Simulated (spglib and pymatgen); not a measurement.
## SnAu structure problem

```
SnAu
1.0
    4.36103     0.00000     0.00000
   -2.18052     3.77676     0.00000
    0.00000     0.00000     5.59400
Sn Au
2 2
Direct
  0.66667   0.33333   0.75000
  0.33333   0.66667   0.25000
  0.00000   0.00000   0.50000
  0.00000   0.00000   0.00000
```

### Question
Give the reciprocal lattice vectors (with 2π) and the volume of the Brillouin zone.

### Answer
rows in 1/Å:
```
1.4408  0.8318  0.0000
0.0000  1.6636  0.0000
0.0000  0.0000  1.1232
```

Zone volume 2.692 Å⁻³.

### Question
Reduce the Γ-centred 12×12×8 Monkhorst–Pack mesh by symmetry and time reversal: how many points are left?

### Answer
95 of 1152.

The structure is the DFT-relaxed one (GGA, GGA+U or r2SCAN) of Materials Project entry mp-1775. (spglib and pymatgen; tolerance 0.01 Å.)
